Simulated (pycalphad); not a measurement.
All values are pycalphad results on the COST 507 light-alloy database (1999) (1 atm), not direct measurements. No gas phase is included, though pure Mg would boil below 1377 °C. The database dates from 1999; later assessments differ in places, in temperatures and in the compounds included. Not assessed as a whole: an extrapolation from subsystems, which can miss ternary compounds. Kinetics are ignored, which matters at the lower temperatures.

### Question
How does the equilibrium phase assembly of Al-2.46Mg-1.65Cr (at.%) change on cooling from 1377 °C to 97 °C?

### Answer
| T (°C) | phases above | phases below |
|---|---|---|
| 829.9 | liquid | AL11CR2 + liquid |
| 747.9 | AL11CR2 + liquid | AL11CR2 + AL13CR2 + liquid |
| 747.6 | AL11CR2 + AL13CR2 + liquid | AL13CR2 + liquid |
| 648.8 | AL13CR2 + liquid | AL13CR2 + fcc + liquid |
| 620.3 | AL13CR2 + fcc + liquid | AL13CR2 + fcc |
| 164.8 | AL13CR2 + fcc | AL13CR2 + ALMG_BETA + fcc |
Changes were sought between steps of 40 K, so a narrower field can be missed.

Database names, with the compositions (at.%) that they take in these runs: AL11CR2: Al 85 Cr 15; AL13CR2: Al 87 Cr 13; ALMG_BETA: Al 61 Mg 39.
